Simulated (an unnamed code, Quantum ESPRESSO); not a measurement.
An unnamed-code input for a self-consistent single point of SnPt (P1, 4 atoms in the cell) (DFT, LDA (PW92), plane waves, PAW files made with PBE):

Input for the unnamed code:
```yaml
# SnPt
crystal:
  lattice:
    - [4.14407000, 0.00000000, 0.00000000]
    - [-2.07203500, 3.58887000, 0.00000000]
    - [0.00000000, 0.00000000, 5.47558000]
  atoms:
    - { symbol: Sn, position_ang: [2.04303273, 1.17629162, 4.07460358] }
    - { symbol: Sn, position_ang: [-0.02727627, 2.43620391, 1.37611729] }
    - { symbol: Pt, position_ang: [0.00713194, -0.04605238, 2.72190534] }
    - { symbol: Pt, position_ang: [0.04914453, 0.02243044, 0.04073832] }
kpoints:
  mp_grid: { grid: [5, 5, 4] }
hamiltonian:
  xc: lda
  pseudopotentials: { paw: { folder: ./paw }, kind: paw }
scf:
  occupations: { method: fermi_dirac, width: 0.1 }
output:
  forces: true
  eigenvalues: true
  stress: true
```

Question: Translate this input to Quantum ESPRESSO.

Answer: This is the input that was run; spellings and numerical settings could be chosen otherwise.

```fortran
&control
  calculation = 'scf'
  prefix = 'scf'
  outdir = './work'
  pseudo_dir = './'
  tprnfor = .true.
  tstress = .true.
/
&system
  ibrav = 0
  nat = 4
  ntyp = 2
  ecutwfc = 40
  ecutrho = 320
  occupations = 'smearing'
  smearing = 'fd'
  degauss = 0.0073499
/
&electrons
  conv_thr = 1e-10
  mixing_beta = 0.4
/
ATOMIC_SPECIES
Sn   118.7100  sn_lda_v1.4.uspp.F.UPF
Pt   195.0840  pt_lda_v1.4.uspp.F.UPF
ATOMIC_POSITIONS crystal
Sn    0.65688200    0.32776100    0.74414100
Sn    0.33282900    0.67882200    0.25131900
Pt   -0.00469500   -0.01283200    0.49709900
Pt    0.01498400    0.00625000    0.00744000
K_POINTS automatic
5 5 4  0 0 0
CELL_PARAMETERS angstrom
   4.14407000     0.00000000     0.00000000
  -2.07203500     3.58887000     0.00000000
   0.00000000     0.00000000     5.47558000
```

Basis settings and potentials, where a program has them, do not carry over. This input uses DFT, LDA (PZ), plane waves, GBRV 1.5 ultrasoft (LDA) pseudopotentials. LDA parametrisations can differ slightly between programs.

The starting cell comes from a database of computed structures (which also holds hypothetical and non-ambient phases and stackings), without a prior relaxation at this level. Its atoms were displaced at random from the sites of space group no. 194.
